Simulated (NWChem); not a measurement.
A series in which one site is exchanged, each optimised at PBE0/def2-SVP with NWChem, gas phase unless a solvent is named. All stand in one matching conformer (torsions within 35°), which need not be the lowest. Some are not confirmed as minima by frequencies. def2 effective core potentials on In; no spin-orbit coupling.

A: C=[CH][InH][Cl] (C₂H₄ClIn; site = In)
B: [CH](=C)[AlH][Cl] (C₂H₄AlCl; site = Al)
C: [CH]([GaH][Cl])=C (C2H4ClGa; site = Ga)

| quantity | A | B | C |
|---|---|---|---|
| dipole (D), PBE0/def2-SVP | … | 1.82 | 2.34 |
| static polarisability, PBE/def2-SVPD (bohr³) | … | 67.3 | 69.5 |
| lowest singlet excitation, PBE/def2-SVPD, TDA (eV) | … | 4.56 | 4.34 |

### Question
Some entries are withheld; supply them.

### Answer

- dipole (D), PBE0/def2-SVP, A: 3.12
- static polarisability, PBE/def2-SVPD (bohr³), A: 78.7
- lowest singlet excitation, PBE/def2-SVPD, TDA (eV), A: 4.14
